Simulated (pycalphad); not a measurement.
All values are pycalphad results on the COST 507 light-alloy database (1999) (1 atm), not direct measurements. These are 1990s assessments: newer ones move some temperatures and phases. Diffusion is slow at the low end, where real alloys seldom reach equilibrium.

Molar enthalpy of Zr-93.9Al (at.%) in equilibrium (SER reference):

```
T (°C)  H (kJ/mol)          phases
------  ----------  --------------
2077         67.88          LIQUID
1927         63.02          LIQUID
1777         58.17          LIQUID
1627         53.32          LIQUID
1477         48.48          LIQUID
1402         46.07          LIQUID
1327         41.71  LIQUID + AL3ZR
1177         34.44  LIQUID + AL3ZR
1027         28.65  LIQUID + AL3ZR
877          23.46  LIQUID + AL3ZR
727          18.52  LIQUID + AL3ZR
652           7.99  FCC_A1 + AL3ZR
577           5.52  FCC_A1 + AL3ZR
427           0.94  FCC_A1 + AL3ZR
277          -3.33  FCC_A1 + AL3ZR
```

Cooling from 1402 °C to 652 °C, across the freezing range, releases 38.1 kJ/mol, or 1230 J/g. The slope is 32 J/(mol K) in the liquid and 33 J/(mol K) just below the solidus, where it includes any heat of precipitation. Liquidus 1386 °C, solidus 661 °C. Changes were sought between steps of 75 K, so a narrower field can be missed.

Database names, with the compositions (at.%) that they take in these runs: AL3ZR: Al 75 Zr 25. FCC_A1 is fcc.
